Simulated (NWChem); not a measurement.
|  | SMILES | formula | geometry optimised at |
|---|---|---|---|
| A | CCC=C | C4H8 | PBE0/def2-SVP |
| B | [GaH2][N]=C=O | CH2GaNO | B3LYP/6-31G* (spherical d) |
| C | [SeH]B[SeH] | BH3Se2 | PBE0/def2-SVP |
| D | C(F)[SiH2][SiH2]F | CH6F2Si2 | PBE0/def2-SVP |

Task: Rank by dipole moment, lowest first, as NWChem gives it at B3LYP/3-21G. Flexible species stand in one conformer each, which need not be the lowest.

Result: A (0.34 D), C (1.19 D), D (1.49 D), B (2.58 D)
